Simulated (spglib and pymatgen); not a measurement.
**EuZn₂ structure problem**

EuZn2: orthorhombic, a = 4.6390 Å, b = 7.5077 Å, c = 7.4905 Å, α = 90.00°, β = 90.00°, γ = 90.00°.

Q: Compute d for (1 -1 3) and (-2 3 0) and their interplanar angle.

A: d(1 -1 3) = 2.110 Å, d(-2 3 0) = 1.701 Å, angle between normals 121.6°; both lie in the zone [-9 -6 1].

Q: Compute d for (023) and (1 0 -1) and their interplanar angle.

A: d(023) = 2.079 Å, d(1 0 -1) = 3.944 Å, angle between normals 116.0°; both lie in the zone [-2 3 -2].

Q: Compute d for (0 2 -1) and (122) and their interplanar angle.

A: d(0 2 -1) = 3.356 Å, d(122) = 2.302 Å, angle between normals 74.2°; both lie in the zone [6 -1 -2].

Structure: Materials Project mp-681, relaxed with DFT. By spglib and pymatgen, symprec 0.01 Å.
